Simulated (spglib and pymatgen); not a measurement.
Here is the system:

```
LaMgGa
1.0
    7.56391     0.00000     0.00000
   -3.78195     6.55054     0.00000
    0.00000     0.00000     4.63393
La Mg Ga
3 3 3
Direct
  0.00000   0.57772   0.00000
  0.57772   0.00000   0.00000
  0.42228   0.42228   0.00000
  0.00000   0.24241   0.50000
  0.24241   0.00000   0.50000
  0.75759   0.75759   0.50000
  0.33333   0.66667   0.50000
  0.66667   0.33333   0.50000
  0.00000   0.00000   0.00000
```

Find the space group, the conventional cell and the occupied Wyckoff positions.

Hexagonal, point group -6m2, Pearson symbol hP9; the primitive cell holds 9 atoms. Sites, in one of the equivalent choices of origin:

Space group P-62m (No. 189); a = 7.5639 Å, b = 7.5639 Å, c = 4.6339 Å, α = 90.00°, β = 90.00°, γ = 120.00°

| atom | site | symmetry | x | y | z |
|---|---|---|---|---|---|
| La | 3f | m2m | 0.0000 | 0.5777 | 0.0000 |
| Mg | 3g | m2m | 0.7576 | 0.7576 | 0.5000 |
| Ga | 2d | -6.. | 0.3333 | 0.6667 | 0.5000 |
| Ga | 1a | -62m | 0.0000 | 0.0000 | 0.0000 |

Coordinates from mp-21509 of the Materials Project (computed, not measured). Worked out with spglib and pymatgen to 0.01 Å.
